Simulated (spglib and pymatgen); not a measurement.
Space group Pnnm (No. 58); a = 9.424 Å, b = 12.226 Å, c = 3.967 Å, α = β = γ = 90.00°

```json
[
 {"atom": "Y", "site": "4g", "symmetry": "..m", "x": "0.0719", "y": "0.3644", "z": "0.0000"},
 {"atom": "Y", "site": "4g", "symmetry": "..m", "x": "0.8731", "y": "0.1135", "z": "0.0000"},
 {"atom": "Y", "site": "4g", "symmetry": "..m", "x": "0.1949", "y": "0.1277", "z": "0.5000"},
 {"atom": "Co", "site": "4g", "symmetry": "..m", "x": "0.3600", "y": "0.2307", "z": "0.0000"},
 {"atom": "Co", "site": "4g", "symmetry": "..m", "x": "0.3830", "y": "0.0377", "z": "0.0000"}
]
```

### Question
Generate every atomic position in the conventional cell.

### Answer
20 atoms, in fractional coordinates:

```json
[
 {"atom": "Y", "x": "0.0719", "y": "0.3644", "z": "0.0000"},
 {"atom": "Y", "x": "0.4281", "y": "0.8644", "z": "0.5000"},
 {"atom": "Y", "x": "0.5719", "y": "0.1356", "z": "0.5000"},
 {"atom": "Y", "x": "0.9281", "y": "0.6356", "z": "0.0000"},
 {"atom": "Y", "x": "0.1269", "y": "0.8865", "z": "0.0000"},
 {"atom": "Y", "x": "0.3731", "y": "0.3865", "z": "0.5000"},
 {"atom": "Y", "x": "0.6269", "y": "0.6135", "z": "0.5000"},
 {"atom": "Y", "x": "0.8731", "y": "0.1135", "z": "0.0000"},
 {"atom": "Y", "x": "0.1949", "y": "0.1277", "z": "0.5000"},
 {"atom": "Y", "x": "0.3051", "y": "0.6277", "z": "0.0000"},
 {"atom": "Y", "x": "0.6949", "y": "0.3723", "z": "0.0000"},
 {"atom": "Y", "x": "0.8051", "y": "0.8723", "z": "0.5000"},
 {"atom": "Co", "x": "0.1400", "y": "0.7307", "z": "0.5000"},
 {"atom": "Co", "x": "0.3600", "y": "0.2307", "z": "0.0000"},
 {"atom": "Co", "x": "0.6400", "y": "0.7693", "z": "0.0000"},
 {"atom": "Co", "x": "0.8600", "y": "0.2693", "z": "0.5000"},
 {"atom": "Co", "x": "0.1170", "y": "0.5377", "z": "0.5000"},
 {"atom": "Co", "x": "0.3830", "y": "0.0377", "z": "0.0000"},
 {"atom": "Co", "x": "0.6170", "y": "0.9623", "z": "0.0000"},
 {"atom": "Co", "x": "0.8830", "y": "0.4623", "z": "0.5000"}
]
```

The structure is the DFT-relaxed one (GGA, GGA+U or r2SCAN) of Materials Project entry mp-616512. (spglib and pymatgen; tolerance 0.01 Å.)
